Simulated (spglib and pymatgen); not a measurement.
## Pr5(Sn5Ir2)2 structure problem

Space group P4/mbm (No. 127); a = b = 14.1927 Å, c = 4.7026 Å, α = β = γ = 90.00°

```json
[
 {"atom": "Pr", "site": "2a", "symmetry": "4/m..", "x": "0.0000", "y": "0.0000", "z": "0.0000"},
 {"atom": "Pr", "site": "4h", "symmetry": "m.2m", "x": "0.1765", "y": "0.3235", "z": "0.5000"},
 {"atom": "Pr", "site": "4h", "symmetry": "m.2m", "x": "0.3875", "y": "0.1125", "z": "0.5000"},
 {"atom": "Sn", "site": "4g", "symmetry": "m.2m", "x": "0.0696", "y": "0.4304", "z": "0.0000"},
 {"atom": "Sn", "site": "8i", "symmetry": "m..", "x": "0.1982", "y": "0.1552", "z": "0.0000"},
 {"atom": "Sn", "site": "8j", "symmetry": "m..", "x": "0.0055", "y": "0.1634", "z": "0.5000"},
 {"atom": "Ir", "site": "8i", "symmetry": "m..", "x": "0.0273", "y": "0.2461", "z": "0.0000"}
]
```

Compute the powder pattern for Cu Kα radiation (λ = 1.54184 Å).

Simulated powder pattern, Cu Kα, λ = 1.54184 Å (kinematic, ideal powder, no thermal factors, no anomalous dispersion; the 30 strongest lines at most, above 1 %, up to 2θ = 90°):

```tsv
2θ (°)	d (Å)	I/Imax (%)	hkl
13.95	6.347	9.0	(210)
17.68	5.018	27	(220)
18.87	4.703	20	(001)
25.10	3.548	11	(400)
27.47	3.247	11	(311)
29.59	3.018	39	(321)
31.59	2.832	56	(401)
32.16	2.783	40	(510)
32.23	2.778	43	(411)
32.86	2.726	100	(331)
34.08	2.631	31	(421)
35.79	2.509	10	(440)
38.28	2.351	71	(002)
38.59	2.333	35	(610)
40.19	2.244	23	(620)
40.71	2.217	27	(540)
40.76	2.214	14	(441)
44.75	2.025	26	(621)
45.23	2.005	11	(541)
47.10	1.929	9.2	(631)
50.69	1.801	15	(721)
50.83	1.796	22	(512)
55.48	1.656	24	(612)
56.70	1.623	17	(622)
57.11	1.613	20	(542)
61.69	1.504	22	(841)
65.10	1.433	9.8	(851)
65.47	1.426	13	(931)
65.79	1.419	13	(333)
87.28	1.117	11	(11 2 2)+(10 5 2)
```

The structure is the DFT-relaxed one (GGA, GGA+U or r2SCAN) of Materials Project entry mp-1200809. Analysis: spglib and pymatgen, 0.01 Å.
